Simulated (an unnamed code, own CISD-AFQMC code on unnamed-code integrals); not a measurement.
CHN, SMILES `C#N` (charge 0, multiplicity 1).

Cartesian coordinates (Å):
```xyz
3

C     -0.0265     0.0004     0.0000
N      1.1196    -0.0161     0.0000
H     -1.0931     0.0157     0.0000
```
Charge 0, spin multiplicity 1.

Frozen-core correlation energies in cc-pVDZ at a geometry from B3LYP-D3(BJ)/def2-TZVP, on an HF energy of -92.88383 Ha (<S^2> = 0.00). Wave-function levels are from the unnamed code, the walk from an own CISD-AFQMC code on the unnamed code integrals (time step 0.005/Ha, trial state from CCSD amplitudes, largest double 0.10).

| level | correlation energy (mHa) |
|---|---|
| MP2 | -282.6 |
| CCSD | -292.0 |
| CCSD(T) | -303.7 |
| CCSDTQ | -305.1 |

Problem. What correlation energy does phaseless AFQMC give, and where does it lie among these levels?

Solution. -304.7 ± 0.4 mHa (one standard error). AFQMC minus each level: MP2 -22.1 mHa, CCSD -12.7 mHa, CCSD(T) -1.1 mHa, CCSDTQ +0.3 mHa.
